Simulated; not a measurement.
# Ta(100) with 4 layers of random Ta-Au, 2x2: scattering by chemical disorder

How strongly does chemical disorder scatter in Ta(100) with 4 layers of random Ta-Au, 2x2?

Calculated with an electronic-structure code; plane-wave DFT, PBE, PAW files; ballistic transport by layer matching (Landauer), zero bias; PAW set soft_1.

Most raw output is cut from this account.

## Step 1: The structure

The cell holds 56 atoms: 44 Ta and 12 Au. Its edges and angles: a = 6.605 Å, b = 6.605 Å, c = 23.118 Å, α = 90.0°, β = 90.0°, γ = 90.0°. It derives from Ta. Regions: lead, 40 atoms (40 Ta); scattering region, 16 atoms (12 Au and 4 Ta). The structure is stacked along c, and the current runs across the ab planes.

## Step 2: With 4 alloy layers

In 4 layers a share of 0.75 of the sites is given to Au at random. The layers about the cell's end stay perfect and serve as the lead. Energies from -0.05 to 0.05 eV in steps of 0.05 eV are too few for the program's thermal sum, so it prints no conductance; for a metal the transmission near the Fermi level serves, at a fraction of the cost.

The input, input.yaml:

```yaml
crystal:
  lattice:
    - [6.60512, 0.0, 0.0]
    - [0.0, 6.60512, 0.0]
    - [0.0, 0.0, 23.11792]
  atoms:
    - { symbol: Ta, position: [0.0, 0.0, 0.0357142857] }
    - { symbol: Ta, position: [0.0, 0.5, 0.0357142857] }
    - { symbol: Ta, position: [0.5, 0.0, 0.0357142857] }
    - { symbol: Ta, position: [0.5, 0.5, 0.0357142857] }
    - { symbol: Ta, position: [0.25, 0.25, 0.1071428571] }
    - { symbol: Ta, position: [0.25, 0.75, 0.1071428571] }
    - { symbol: Ta, position: [0.75, 0.25, 0.1071428571] }
    - { symbol: Ta, position: [0.75, 0.75, 0.1071428571] }
[... 44 atom lines left out ...]
    - { symbol: Ta, position: [0.25, 0.25, 0.9642857143] }
    - { symbol: Ta, position: [0.25, 0.75, 0.9642857143] }
    - { symbol: Ta, position: [0.75, 0.25, 0.9642857143] }
    - { symbol: Ta, position: [0.75, 0.75, 0.9642857143] }
kpoints:
  mp_grid: { grid: [4, 4, 1] }
hamiltonian:
  xc: pbe
  pseudopotentials: { kind: paw, paw: { folder: soft_1 } }
scf:
  occupations: { method: fermi_dirac, width: 0.1 }
output:
  transmission: { leads: [[0, 4]], kmesh: [8, 8], e_range: [-0.05, 0.05], de: 0.05 }
  write_potential: true
  write_density: true
  volumetric_format: npy
```

Launch:

```
$ dft run input.yaml --threads 4 --pin off --max-ram 15360MiB --backend cpu --events-out ev --progress --plain --runs-dir out
```

The job ended after 15 min (4 threads of Arm Neoverse V1, shared host; peak memory 8.8 GiB).

This step gave:

* free energy: -594877.4592 eV
* energy at zero smearing: -594876.4987 eV
* Fermi energy: 18.92 eV
* cell area: 43.63 Å²
* transmission per spin nearest the Fermi level: 2.893
* open channels per spin nearest the Fermi level: 10.48
* step of the lead's potential: 12.4 meV

Per spin. The transmission, zone mean by energy, zero at the Fermi level:

```csv
energy (eV),"transmission, zone mean"
-0.0500,2.97
0.0000,2.89
0.0500,2.81
```

Per spin. The open channels, zone mean, lead by energy, zero at the Fermi level:

```csv
energy (eV),"open channels, zone mean, lead"
-0.0500,10.3
0.0000,10.5
0.0500,9.98
```

Transmission over k1 and k2. At 0.0000 eV from the Fermi level.

Ten even steps from '_' (1.06) to '@' (4.17):
```
____::**%%%%--..
..::##%%%%@@**--
++**%%##%%@@@@%%
**%%%%%%%%%%%%%%
++%%@@@@%%##%%**
..--**@@%%%%##::
__..--%%%%**::__
____..++**++..__
```
Columns: k1 (b1) from -0.5 to 0.375; rows upwards: k2 (b2) from -0.5 to 0.375.

Open channels over k1 and k2. At 0.0000 eV from the Fermi level.

Ten even steps from '0' (4.0) to '9' (14.0):
```
20588850
45999995
68977798
68977798
68977798
45999995
20588850
02466642
```
Columns: k1 (b1) from -0.5 to 0.375; rows upwards: k2 (b2) from -0.5 to 0.375.

Over the solved energies the transmission per spin lies between 2.81 and 2.97, out of 10.3 channels of the lead on average (up to 10.5).

## Step 3: With 8 alloy layers

In 8 layers a share of 0.75 of the sites is given to Au at random. A fresh draw is used; the growth of the resistance with length is what counts.

System of this step: Ta(100) with 8 layers of random Ta-Au, 2x2. The cell holds 72 atoms: 48 Ta and 24 Au. Its edges and angles: a = 6.605 Å, b = 6.605 Å, c = 29.723 Å, α = 90.0°, β = 90.0°, γ = 90.0°. It derives from Ta. Regions: lead, 40 atoms (40 Ta); scattering region, 32 atoms (8 Ta and 24 Au). The structure is stacked along c, and the current runs across the ab planes.

The input, input.yaml:

```yaml
crystal:
  lattice:
    - [6.60512, 0.0, 0.0]
    - [0.0, 6.60512, 0.0]
    - [0.0, 0.0, 29.72304]
  atoms:
    - { symbol: Ta, position: [0.0, 0.0, 0.0277777778] }
    - { symbol: Ta, position: [0.0, 0.5, 0.0277777778] }
    - { symbol: Ta, position: [0.5, 0.0, 0.0277777778] }
    - { symbol: Ta, position: [0.5, 0.5, 0.0277777778] }
    - { symbol: Ta, position: [0.25, 0.25, 0.0833333333] }
    - { symbol: Ta, position: [0.25, 0.75, 0.0833333333] }
    - { symbol: Ta, position: [0.75, 0.25, 0.0833333333] }
    - { symbol: Ta, position: [0.75, 0.75, 0.0833333333] }
[... 60 atom lines left out ...]
    - { symbol: Ta, position: [0.25, 0.25, 0.9722222222] }
    - { symbol: Ta, position: [0.25, 0.75, 0.9722222222] }
    - { symbol: Ta, position: [0.75, 0.25, 0.9722222222] }
    - { symbol: Ta, position: [0.75, 0.75, 0.9722222222] }
kpoints:
  mp_grid: { grid: [4, 4, 1] }
hamiltonian:
  xc: pbe
  pseudopotentials: { kind: paw, paw: { folder: soft_1 } }
scf:
  occupations: { method: fermi_dirac, width: 0.1 }
output:
  transmission: { leads: [[0, 4]], kmesh: [8, 8], e_range: [-0.05, 0.05], de: 0.05 }
  write_potential: true
  write_density: true
  volumetric_format: npy
```

Wall time 40 min (4 threads); peak memory 9.4 GiB; 2.3 h of CPU time.

This step gave:

```yaml
free_energy: -792424.6834 eV
energy_at_zero_smearing: -792423.5417 eV
fermi_energy: 19.02 eV
transmission_per_spin_nearest_the_fermi_level: 1.570
step_of_the_lead_s_potential: 6.6 meV
```

Per spin. Table of transmission, zone mean by energy, zero at the Fermi level:

```csv
energy (eV),"transmission, zone mean"
-0.0500,1.53
0.0000,1.57
0.0500,1.52
```

Over the solved energies the transmission per spin lies between 1.52 and 1.57, out of 10.3 channels of the lead on average (up to 10.5).

## Step 4: With 12 alloy layers

In 12 layers a share of 0.75 of the sites is given to Au at random. A fresh draw is used; the growth of the resistance with length is what counts.

System of this step: Ta(100) with 12 layers of random Ta-Au, 2x2. The cell holds 88 atoms: 52 Ta and 36 Au. Its edges and angles: a = 6.605 Å, b = 6.605 Å, c = 36.328 Å, α = 90.0°, β = 90.0°, γ = 90.0°. It derives from Ta. Regions: lead, 40 atoms (40 Ta); scattering region, 48 atoms (36 Au and 12 Ta). The structure is stacked along c, and the current runs across the ab planes.

The input, input.yaml:

```yaml
crystal:
  lattice:
    - [6.60512, 0.0, 0.0]
    - [0.0, 6.60512, 0.0]
    - [0.0, 0.0, 36.32816]
  atoms:
    - { symbol: Ta, position: [0.0, 0.0, 0.0227272727] }
    - { symbol: Ta, position: [0.0, 0.5, 0.0227272727] }
    - { symbol: Ta, position: [0.5, 0.0, 0.0227272727] }
    - { symbol: Ta, position: [0.5, 0.5, 0.0227272727] }
    - { symbol: Ta, position: [0.25, 0.25, 0.0681818182] }
    - { symbol: Ta, position: [0.25, 0.75, 0.0681818182] }
    - { symbol: Ta, position: [0.75, 0.25, 0.0681818182] }
    - { symbol: Ta, position: [0.75, 0.75, 0.0681818182] }
[... 76 atom lines left out ...]
    - { symbol: Ta, position: [0.25, 0.25, 0.9772727273] }
    - { symbol: Ta, position: [0.25, 0.75, 0.9772727273] }
    - { symbol: Ta, position: [0.75, 0.25, 0.9772727273] }
    - { symbol: Ta, position: [0.75, 0.75, 0.9772727273] }
kpoints:
  mp_grid: { grid: [4, 4, 1] }
hamiltonian:
  xc: pbe
  pseudopotentials: { kind: paw, paw: { folder: soft_1 } }
scf:
  occupations: { method: fermi_dirac, width: 0.1 }
output:
  transmission: { leads: [[0, 4]], kmesh: [8, 8], e_range: [-0.05, 0.05], de: 0.05 }
  write_potential: true
  write_density: true
  volumetric_format: npy
```

Wall time 60 min (4 threads); peak memory 10 GiB; 3.6 h of CPU time.

This step gave:

- free energy: -989971.0161 eV
- energy at zero smearing: -989969.6647 eV
- Fermi energy: 19.12 eV
- transmission per spin nearest the Fermi level: 1.167
- open channels per spin nearest the Fermi level: 10.23
- step of the lead's potential: 12.6 meV

Per spin. Table of transmission, zone mean by energy, zero at the Fermi level:

```csv
energy (eV),"transmission, zone mean"
-0.0500,1.25
0.0000,1.17
0.0500,1.15
```

Over the solved energies the transmission per spin lies between 1.15 and 1.25, out of 10.2 channels of the lead on average (up to 10.3).

## Step 5: Resistance against length

This step: plane-wave DFT, PBE, PAW files; ballistic transport by layer matching (Landauer), zero bias; residual resistivity from the slope of the area resistance, atoms on the host's lattice; PAW set soft_1.

This step gave:

| Property | Result |
| --- | --- |
| resistivity | 210.8 µΩ cm |
| intercept | 0.1119 fΩ m² |
| scatter about the fit | 0.1502 fΩ m² |

Resistance, by row:

```csv
run,length (Å),T,channels N,RA (fΩ m²)
n4,6.605,2.892,10.26,1.398
n8,13.21,1.541,10.34,3.109
n12,19.82,1.189,10.21,4.183
```

Area resistance against length of the alloy:

```csv
length of the alloy (Å),area resistance (fΩ m²)
6.61,1.40
13.21,3.11
19.82,4.18
```

The area resistance goes from 1.4 to 4.2 fΩ m² between 6.6 and 19.8 Å, a slope of 211 µΩ cm.

By hand from the end points: (4.183 − 1.398) fΩ m² / (19.82 − 6.61) Å = 211 µΩ cm, since 1 fΩ m² per Å is 1000 µΩ cm.

## Step 6: Outcome

| Item | Value |
| --- | --- |
| resistivity from the slope | 211 µΩ cm |
| area resistance over 6.61 Å | 1.40 fΩ m² |
| area resistance over 13.2 Å | 3.11 fΩ m² |
| area resistance over 19.8 Å | 4.18 fΩ m² |

**Reading.** The slope gives 211 µΩ cm. The points scatter by 0.15 fΩ m² about the line, with one random draw a length in a 2x2 cell, so the slope is a rough value. The lead's own channel count moves between the runs (10.3, 10.3 and 10.2), which shifts RA and the slope too. Read with a model of isotropic scattering on a spherical Fermi surface and the lead's 1.8×10¹⁵ S/m², this slope means a mean free path near 2.0 Å (a rough figure, since the alloy's own channel count differs); over these lengths the model's slope is within 3 % of its bulk resistivity, though a free path of a few ångströms strains the picture. The atoms sit on the host's lattice, so scattering by size misfit is left out. With 75 % of Au, whose own structure is another, this is a hypothetical phase. Spin-orbit coupling is left out, which matters for Au and Ta.

[Logs are printed without paths, hosts, clocks, repeated set-up lines and the standing remarks that a program may print on its own settings, such as how far it seeks lower states.]

[Hosts, paths, dates, database ids (printed as entryN), source tags and the programs' standing remarks are cut or masked in the printed files.]
